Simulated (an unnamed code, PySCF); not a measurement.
Potential energy curve for AsH, singlet (an excited spin state: the ground state is a triplet).

- RKS-M06-2X/6-31G* = restricted M06-2X/6-31G*, spherical d (PySCF 2.14.0)
- CASSCF(6,5)/cc-pVTZ (unnamed code)
- RKS-CAM-B3LYP = restricted CAM-B3LYP/cc-pVTZ (unnamed code)

Total energies in hartree (comparable only within one method and basis):

| R / Å | RKS-M06-2X/6-31G* | CASSCF(6,5) | RKS-CAM-B3LYP |
|---|---|---|---|
| 1.09 | -2235.93943 | -2234.63834 | -2236.40564 |
| 1.17 | -2235.99795 | -2234.69603 | -2236.46138 |
| 1.25 | -2236.03601 | -2234.73352 | -2236.49719 |
| 1.31 | -2236.05470 | -2234.75201 | -2236.51455 |
| 1.36 | -2236.06533 | -2234.76264 | -2236.52430 |
| 1.44 | -2236.07518 | -2234.77280 | -2236.53311 |
| 1.46 | -2236.07654 | -2234.77428 | -2236.53426 |
| 1.51 | -2236.07839 | -2234.77652 | -2236.53569 |
| 1.56 | -2236.07839 | -2234.77701 | -2236.53535 |
| 1.61 | -2236.07691 | -2234.77612 | -2236.53362 |
| 1.71 | -2236.07071 | -2234.77132 | -2236.52707 |
| 1.80 | -2236.06266 | -2234.76476 | -2236.51878 |
| 1.89 | -2236.05320 | -2234.75702 | -2236.50915 |
| 2.01 | -2236.03944 | -2234.74592 | -2236.49522 |
| 2.18 | -2236.01929 | -2234.73034 | -2236.47494 |
| 2.40 | -2235.99406 | -2234.71255 | -2236.44975 |
| 2.64 | -2235.96905 | -2234.69758 | -2236.42505 |
| 2.98 | -2235.93907 | -2234.68422 | -2236.39588 |
| 3.31 | -2235.91591 | -2234.67772 | -2236.37365 |
| 3.76 | -2235.89235 | -2234.67418 | -2236.35118 |
| 4.36 | -2235.87237 | -2234.67258 | -2236.33135 |

The scan ran from 1.09 to 5.09 Å; beyond the distances shown full CI changes its symmetry label. The restricted form behind RKS-M06-2X/6-31G*, RKS-CAM-B3LYP keeps the bonding electrons paired and can't separate into open-shell fragments.
